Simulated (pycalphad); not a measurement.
Source of the numbers: pycalphad with the COST 507 light-alloy database (1999); pressure 1 atm. The database dates from 1999; later assessments differ in places, in temperatures and in the compounds included. Amounts are mole fractions of atoms. Kinetics are ignored, which matters at the lower temperatures.

Give the equilibrium state of Zn-41.8Cu (at.%) at 827 °C.

CUZN_GAMMA, fraction 0.898, with 41.5 Cu at.%; BCC_A2, fraction 0.102, with 44.4 Cu at.%.

Give the equilibrium state of Zn-41.8Cu (at.%) at 77 °C.

CUZN_GAMMA, fraction 0.690, with 38.7 Cu at.%; BCC_B2, fraction 0.310, with 48.7 Cu at.%.

Database names, with the compositions (at.%) that they take in these runs: CUZN_GAMMA: Zn 58-61 Cu 39-42. BCC_A2 is bcc; BCC_B2 is ordered bcc (B2).
